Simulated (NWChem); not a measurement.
```
          SMILES    formula       geometry optimised at
-  -------------  ---------  --------------------------
A    [F][WH4][F]      WH4F2               PBE0/def2-SVP
B   O=CC[SiH2]Cl  C2H5ClOSi               PBE0/def2-SVP
C  O=C1CC[SiH2]1    C3H6OSi  B3LYP/6-31G* (spherical d)
D     CC1(Cl)CC1     C4H7Cl               PBE0/def2-SVP
```

Rank by dipole moment, lowest first, as NWChem gives it at B97-2/def2-SVP; def2 core potentials past Kr. Flexible species stand in one conformer each, which need not be the lowest.

A (0.30 D), D (1.86 D), B (2.37 D), C (2.65 D)
